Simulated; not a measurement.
## Worked example: self-consistent single point of Hf (P6_3/mmc, 4 atoms in the cell) in the unnamed code

Method: PBE, PAW files (plane waves; the unnamed code).

Input as run:

Input for the unnamed code:
```yaml
crystal:
  lattice:
    - [3.109290, 0.000000, 0.000000]
    - [-1.554645, 2.692724, 0.000000]
    - [0.000000, 0.000000, 10.004163]
  atoms:
    - { symbol: Hf, position: [0.000000, 0.000000, 0.000000] }
    - { symbol: Hf, position: [0.000000, 0.000000, 0.500000] }
    - { symbol: Hf, position: [0.333333, 0.666667, 0.250000] }
    - { symbol: Hf, position: [0.666667, 0.333333, 0.750000] }
basis:
  ecutwfc: 420.0 eV
kpoints:
  mp_grid:
    grid: [12, 12, 4]
hamiltonian:
  xc: pbe
  pseudopotentials:
    paw: { folder: ./paw }
    kind: paw
scf:
  occupations:
    method: cold
    width: 0.136 eV
output:
  forces: true
  eigenvalues: true
  stress: true
```

Log, with long lists cut:

```
WARN the atoms were moved onto the symmetric positions of the space group found under crystal.symmetry.tolerance 1.0e-5 (fractional …
Pseudopotentials: kind: paw
Pseudopotential: Hf, paw, valence charge 26
Crystal: 4 atoms, lattice volume = 83.759 Å³
Basis set: ecut = 420 eV, 1641 PW (Γ), exchange–correlation on 48×48×144 points (8 copies of the dense FFT grid, shifted against one another)
Bands: 63, of which v1, the nominal top of the filled ones, is band 52 counted from 1 (51 counted from 0)
Symmetry: 24 space group operations
Space group: P63/mmc (ITA 194), of the structure as read, at distance tolerance 4.4e-5 Å
k-points: 57 of 576
Initial density: superposition of atomic densities (chi_scale 0.1, normalization cell)
Initial wavefunctions: pseudopotential atomic-orbital guess
Eigensolver: davidson
Functional: x = pbe(κ = 0.804, μ = 0.2195149727645171), c = pbe(β = 0.06672455060314922)
SCF iter   1: F=—  HF=-62888.810437 eV  |F-HF|=—  |Δ(HF+E_count)|=         —  Δρ=3.49e-2  dr2=1.18e0  ethr=3.10e-3  ⟨swp⟩=5.2  Hψ=10716  notcnv=0  defer=1
all-band conjugate gradients solve this SCF's bands
preconditioner: auto → Kerker (q_TF=auto, 2.829 Å⁻¹)
SCF iter   2: F=—  HF=-62888.574007 eV  |F-HF|=—  |Δ(HF+E_count)|=   2.36e-1  S|Δr|=    0.00e0  Δρ=2.17e-2  dr2=4.46e-1  ethr=1.14e-3  ⟨swp⟩=3.1  Hψ=7050  notcnv=0  defer=215
SCF iter   3: F=—  HF=-62888.507370 eV  |F-HF|=—  |Δ(HF+E_count)|=   6.66e-2  S|Δr|=    0.00e0  Δρ=9.55e-3  dr2=8.98e-2  ethr=4.29e-4  ⟨swp⟩=2.0  Hψ=5395  notcnv=0  defer=215
SCF iter   4: F=—  HF=-62888.425010 eV  |F-HF|=—  |Δ(HF+E_count)|=   8.24e-2  S|Δr|=    0.00e0  Δρ=3.21e-3  dr2=4.00e-3  ethr=8.63e-5  ⟨swp⟩=2.0  Hψ=6770  notcnv=0  defer=215
SCF iter   5: F=—  HF=-62888.427430 eV  |F-HF|=—  |Δ(HF+E_count)|=   2.42e-3  S|Δr|=    0.00e0  Δρ=6.18e-4  dr2=2.61e-4  ethr=3.84e-6  ⟨swp⟩=2.0  Hψ=4554  notcnv=0  defer=215
SCF iter   6: F=—  HF=-62888.427629 eV  |F-HF|=—  |Δ(HF+E_count)|=   1.99e-4  S|Δr|=    0.00e0  Δρ=1.40e-4  dr2=1.02e-5  ethr=2.51e-7  ⟨swp⟩=2.1  Hψ=6405  notcnv=0  defer=215
SCF iter   7: F=—  HF=-62888.427626 eV  |F-HF|=—  |Δ(HF+E_count)|=   2.55e-6  S|Δr|=    0.00e0  Δρ=1.03e-4  dr2=1.36e-5  ethr=9.81e-9  ⟨swp⟩=3.2  Hψ=7997  notcnv=0  defer=215
SCF iter   8: F=—  HF=-62888.427616 eV  |F-HF|=—  |Δ(HF+E_count)|=   9.92e-6  S|Δr|=    0.00e0  Δρ=3.84e-5  dr2=7.20e-7  ethr=9.81e-9  ⟨swp⟩=2.1  Hψ=6309  notcnv=0  defer=215
SCF iter   9: F=-62888.427616 eV  HF=-62888.427616 eV  |F-HF|=1.15e-8  |Δ(HF+E_count)|=   4.30e-8  S|Δr|=    0.00e0  Δρ=7.16e-6  dr2=3.94e-8  ethr=9.62e-11  ⟨swp⟩=11.8  Hψ=19939  notcnv=0
SCF 1 converged in 9 iterations: F = -62888.427616 eV  dr2 = 3.94e-8
SCF converged after 9 iterations
Stability not checked (fill_not_monotonic)
Free energy (F): -62888.427616 eV
Harris-Foulkes:  -62888.427616 eV  (|F-HF|=1.15e-8)
Internal energy: -62888.423959 eV  (E = F + TS)
E sigma→0 (E₀):  -62888.426397 eV
Entropy (-TS):   -0.003657 eV (-0.914 meV/atom)
Fermi energy:    19.411599 eV
--- Per-component energies (eV) ---
  E_band       = 118.818905
  E_kinetic    = 1647.439214
  E_local      = -24520.255107  (includes V_loc(G=0)·N_el)
  E_nonlocal   = 231.254144
  E_hartree    = 12010.569520
  E_xc         = -1070.636304
  E_vxc        = -1024.927849  (∫ρ·V_xc dr)
  E_paw        = -30787.265142  (= ΣΔE_a)
  E_vpaw       = -235.842297  (= ΣTr[D̂ρ^β])
  E_aug_tail   = 0.000338  (compensation charges beyond the density's cutoff)
  E_ewald      = -20399.530622
  E_smearing   = -0.003657  (= −TS)
  E_closure    = -0.000000  (closes the sum)
  Σ components = -62888.427616   (vs F -62888.427616, Δ=0.00e0)
--- Forces (eV/Å), atoms counted from 1 ---
  atom   1  Hf     0.00000000     0.00000000     0.00000000
   [... zero for the other atoms too ...]
  max |Σ_I F_I| component: 5.55e-17 eV/Å
--- Stress (GPa, compression-positive) ---
        9.866647       0.000000       0.000000
       -0.000000       9.866647       0.000000
        0.000000       0.000000       8.867734
  P = ⅓ Tr σ = 9.5337 GPa (95.337 kbar)
  The stress holds the Pulay correction. Without it, at fixed plane waves, as pw.x and ABINIT print it: P = 9.4788 GPa
--- Band table (eV; the first three rows and the last of 57) ---
  k-point 0: bands = ["-42.2616", "-42.2276", "-42.2031", "-42.1687", "-11.4789", "-10.9894", "-10.9646", "-10.5861", "-10.5861", "-10.5365", "-10.5365", "-10.4828", "-10.4828", "-10.4335", "-10.4322", "-10.4322", "7.8082", "7.8183", "7.8186", [...]
  k-point 1: bands = ["-42.2584", "-42.2364", "-42.1943", "-42.1720", "-11.4420", "-11.1739", "-10.7741", "-10.5811", "-10.5811", "-10.5481", "-10.5481", "-10.4766", "-10.4711", "-10.4711", "-10.4374", "-10.4374", "7.8090", "7.8145", "7.8240", [...]
  k-point 2: bands = ["-42.2492", "-42.2492", "-42.1813", "-42.1813", "-11.3358", "-11.3358", "-10.5975", "-10.5975", "-10.5671", "-10.5671", "-10.5671", "-10.5671", "-10.4518", "-10.4518", "-10.4518", "-10.4518", "7.8113", "7.8113", "7.8323", [...]
  k-point 56: bands = ["-42.1684", "-42.1684", "-42.1442", "-42.1442", "-11.2051", "-11.2051", "-11.1935", "-11.1935", "-11.0041", "-11.0041", "-11.0009", "-11.0009", "-10.7161", "-10.7161", "-10.6678", "-10.6678", "7.8346", "7.8346", "7.8394", [...]
```

The run converged in 9 iterations.

The starting cell was generated: these elements placed on a structure prototype, without a prior relaxation; it need not be a known phase or ordering of this composition. Its lattice was rescaled by a random factor within 2.5 % of one. Spin-orbit coupling is off. With a pressure of about 10 GPa the cell is away from its equilibrium volume at this level. The unnamed code's pressure includes its estimate of the finite-basis (Pulay) stress.
